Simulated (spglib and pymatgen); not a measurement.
CeCuSi: a form to analyse

A powder of CeCuSi is hexagonal.

Simulated powder pattern, Cu Kα, λ = 1.54184 Å (kinematic, ideal powder, no thermal factors, no anomalous dispersion; the 18 strongest lines at most, above 1 %, up to 2θ = 90°):

```json
[
 {"2θ (°)": "21.84", "I/Imax (%)": "1.8"},
 {"2θ (°)": "24.63", "I/Imax (%)": "23"},
 {"2θ (°)": "26.99", "I/Imax (%)": "6.0"},
 {"2θ (°)": "33.15", "I/Imax (%)": "100"},
 {"2θ (°)": "41.62", "I/Imax (%)": "1.9"},
 {"2θ (°)": "43.37", "I/Imax (%)": "37"},
 {"2θ (°)": "44.53", "I/Imax (%)": "12"},
 {"2θ (°)": "49.06", "I/Imax (%)": "1.5"},
 {"2θ (°)": "50.51", "I/Imax (%)": "3.4"},
 {"2θ (°)": "51.54", "I/Imax (%)": "6.4"},
 {"2θ (°)": "55.65", "I/Imax (%)": "22"},
 {"2θ (°)": "63.90", "I/Imax (%)": "23"},
 {"2θ (°)": "68.72", "I/Imax (%)": "2.8"},
 {"2θ (°)": "69.58", "I/Imax (%)": "2.7"},
 {"2θ (°)": "73.07", "I/Imax (%)": "19"},
 {"2θ (°)": "74.75", "I/Imax (%)": "9.1"},
 {"2θ (°)": "79.58", "I/Imax (%)": "6.0"},
 {"2θ (°)": "85.65", "I/Imax (%)": "3.3"}
]
```

Assign Miller indices and find the cell.

Centring P, a = 4.173 Å, b = 4.173 Å, c = 8.139 Å, α = 90.00°, β = 90.00°, γ = 120.00°. Lines: 21.84° (0002), 24.63° (1 0 -1 0), 26.99° (1 0 -1 1), 33.15° (1 0 -1 2), 41.62° (1 0 -1 3), 43.37° (1 1 -2 0), 44.53° (0004), 49.06° (1 1 -2 2), 50.51° (2 0 -2 0), 51.54° (1 0 -1 4), 55.65° (2 0 -2 2), 63.90° (1 1 -2 4), 68.72° (2 1 -3 0), 69.58° (2 0 -2 4), 73.07° (2 1 -3 2), 74.75° (1 0 -1 6), 79.58° (3 0 -3 0), 85.65° (2 1 -3 4). The structure behind the pattern has space group P6₃/mmc (No. 194); the lines alone need not fix it.

Coordinates from mp-22740 of the Materials Project (computed, not measured). By spglib and pymatgen, symprec 0.01 Å.
